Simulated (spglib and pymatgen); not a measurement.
# Na₄CrO₄ in P-1

Space group P-1 (No. 2); a = 5.6588 Å, b = 5.6612 Å, c = 8.5688 Å, α = 81.26°, β = 71.29°, γ = 68.30°

```
atom  site  symmetry       x       y       z
----  ----  --------  ------  ------  ------
Na      2i         1  0.0539  0.7566  0.3988
Na      2i         1  0.5212  0.2651  0.4328
Na      2i         1  0.3928  0.2685  0.8185
Na      2i         1  0.7586  0.2456  0.0120
Cr      2i         1  0.1567  0.2793  0.2431
O       2i         1  0.1494  0.1536  0.0695
O       2i         1  0.2959  0.0264  0.3767
O       2i         1  0.3634  0.4710  0.1967
O       2i         1  0.1631  0.5271  0.6378
```

Question: Do the factor-group analysis of the Γ-point phonons.

Answer: Point group -1, 18 atoms in the primitive cell, 54 modes. Γ = 27Ag + 27Au. Acoustic: 3Au. IR active: 24Au. Raman active: 27Ag. Silent: none. (Labels as in phonopy's character tables, standard setting.)

Structure: Materials Project mp-18884, relaxed with DFT. Worked out with spglib and pymatgen to 0.01 Å.
